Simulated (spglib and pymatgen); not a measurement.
Gd(AlFe)6: orthorhombic, a = 4.9737 Å, b = 8.6081 Å, c = 8.6314 Å, α = 90.00°, β = 90.00°, γ = 90.00°.

Q: Give the spacings of the planes (223) and (-1 1 1) and the angle between them.

A: d(223) = 1.724 Å, d(-1 1 1) = 3.854 Å, angle between normals 95.2°; both lie in the zone [-1 -5 4].

Q: Give the spacings of the planes (3 0 -2) and (-2 1 2) and the angle between them.

A: d(3 0 -2) = 1.548 Å, d(-2 1 2) = 2.090 Å, angle between normals 163.4°; both lie in the zone [2 -2 3].

Q: Give the spacings of the planes (1 3 -1) and (2 1 -1) and the angle between them.

A: d(1 3 -1) = 2.388 Å, d(2 1 -1) = 2.303 Å, angle between normals 42.2°; both lie in the zone [-2 -1 -5].

The structure is the DFT-relaxed one (GGA, GGA+U or r2SCAN) of Materials Project entry mp-1224928. (spglib and pymatgen; tolerance 0.01 Å.)
